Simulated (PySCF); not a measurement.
Zero-point energy (kcal/mol) of eight silicon and germanium compounds: PBE-D3(BJ) beside PBE0-D3(BJ), computed with PySCF for isolated molecules in the bases named; differences from unrounded values. The eight are the first of their class met in an unordered collection, after screening for sound electronic states; none was chosen by its value. Each level has its own optimised geometry.

```
molecule                                         basis  PBE0-D3(BJ)
--------------------------------------------  --------  -----------
CH7NOSi2, SMILES C1N[SiH2]O[SiH2]1            def2-SVP        52.60
ClF₂H₃Si₂, SMILES [SiH](F)(F)[SiH2]Cl         def2-SVP        21.40
CH8F2Si3, SMILES FC[SiH2][Si@@H](F)[SiH3]     def2-SVP        52.89
ClF₂H₃SSi₂, SMILES Cl[SiH2]S[SiH](F)F         def2-SVP        23.33
C3H4ClNSi, SMILES Cl[Si@@H]1C=CN=C1           def2-SVP        40.57
C3H8Ge, SMILES C=[CH][GeH2][CH3]              def2-SVP        59.36
C3H6O2Si, SMILES [SiH2]1O[C@H](C)C1=O         def2-SVP        53.70
CH₈ClNSi₃, SMILES N[Si@@]1(Cl)C[SiH2][SiH2]1  def2-SVP        56.37
```

Question: Estimate the PBE-D3(BJ) values and say how PBE-D3(BJ) differs from PBE0-D3(BJ) over the set. (An estimate is asked for; the answer gives what the named calculation found.)

Answer: 
```tsv
molecule	PBE-D3(BJ)	difference
CH7NOSi2, SMILES C1N[SiH2]O[SiH2]1	50.67	-1.93
ClF₂H₃Si₂, SMILES [SiH](F)(F)[SiH2]Cl	20.62	-0.79
CH8F2Si3, SMILES FC[SiH2][Si@@H](F)[SiH3]	51.06	-1.83
ClF₂H₃SSi₂, SMILES Cl[SiH2]S[SiH](F)F	22.47	-0.86
C3H4ClNSi, SMILES Cl[Si@@H]1C=CN=C1	38.97	-1.60
C3H8Ge, SMILES C=[CH][GeH2][CH3]	57.40	-1.96
C3H6O2Si, SMILES [SiH2]1O[C@H](C)C1=O	51.57	-2.13
CH₈ClNSi₃, SMILES N[Si@@]1(Cl)C[SiH2][SiH2]1	54.50	-1.87
```
PBE-D3(BJ) lies below PBE0-D3(BJ) in 8 and above it in 0 of the eight; the mean signed difference is -1.62 and the largest -2.13 kcal/mol.
